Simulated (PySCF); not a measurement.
Gas-phase reaction: 4 Ga(CH3)3 = 4 GaH + 2 H + 3 C4H10 (isobutane)

Energies from PySCF, thermal terms from the rigid-rotor harmonic-oscillator model, ideal gas at 1 bar. † marks an energy on the PBE0/def2-TZVP geometry and frequencies; other levels use their own. MP2 and CCSD(T) freeze the core. 6-31G* has spherical d functions here. Open shells (unrestricted): H (multiplicity 2); the rest are closed-shell singlets. Ga: all electrons, no relativistic terms. GaH: computed as isolated molecules; such fragments, hydroxides, amides, oligomers or adducts are transient or little studied in the gas. MP2 isn't extrapolated to the basis-set limit. CCSD(T) isn't extrapolated to the basis-set limit.

| level | ΔH°(298 K), kJ |
|---|---|
| BLYP/def2-TZVP† | 848 |
| CCSD(T)/def2-SVP† | 822 |
| HF/6-31G* | ? |
| HF/def2-TZVP† | ? |
| MP2/def2-SVP† | 910 |
| PBE/def2-SVP | ? |
| ωB97M-V/def2-TZVP† | 942 |

Question: Some entries are withheld; supply them.

Answer: 
- HF/6-31G*, ΔH°(298 K), kJ: 669
- HF/def2-TZVP†, ΔH°(298 K), kJ: 709
- PBE/def2-SVP, ΔH°(298 K), kJ: 873
